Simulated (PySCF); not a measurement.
C2H3BO3, SMILES O=C1COB1O. Atoms are numbered in the order given.

```xyz
9

O     -1.3133     1.6150     0.0000
C     -0.4240     0.8037     0.0000
C      1.1218     0.9379     0.0000
O      1.2767    -0.5157     0.0000
B     -0.0731    -0.7878     0.0000
O     -0.6313    -2.0121     0.0000
H      1.5599     1.3900     0.9047
H      1.5599     1.3900    -0.9047
H     -1.5987    -1.9891     0.0000
```

The structure is a stationary point at TPSSh-D3(BJ)/def2-SVP. This is a generated structure with no PubChem entry under its InChIKey; it may be hypothetical. The values are those of a single conformer.

These are PySCF with TDA-PBE/def2-SVPD values and carry that method's errors.

Vertical excitations. Gas-phase values at a fixed geometry. State labels are in the subgroup Cs.

Computed UV-visible absorptions:
```tsv
state	symmetry	energy (eV)	λ (nm)	f	main pairs
S1	A"	2.97	418	0.001	HOMO→LUMO 100 %
S2	A'	5.09	244	0.005	HOMO−1→LUMO 96 %
S3	A'	5.12	242	0.007	HOMO→LUMO+1 99 %
S4	A"	5.58	222	0.000	HOMO−2→LUMO 99 %
S5	A'	6.23	199	0.032	HOMO→LUMO+2 97 %
S6	A'	6.41	194	0.014	HOMO→LUMO+3 97 %
S7	A"	6.61	188	0.020	HOMO→LUMO+4 99 %
S8	A'	6.76	183	0.037	HOMO−3→LUMO 93 %
S9	A"	6.81	182	0.000	HOMO−5→LUMO 98 %
S10	A"	7.01	177	0.001	HOMO−1→LUMO+1 99 %
T1	A"	2.26	549	0	HOMO→LUMO 100 %
T2	A'	4.32	287	0	HOMO−1→LUMO 100 %
T3	A'	5.05	246	0	HOMO→LUMO+1 100 %
T4	A"	5.06	245	0	HOMO−2→LUMO 100 %
```
Triplets are in the Tamm–Dancoff approximation.
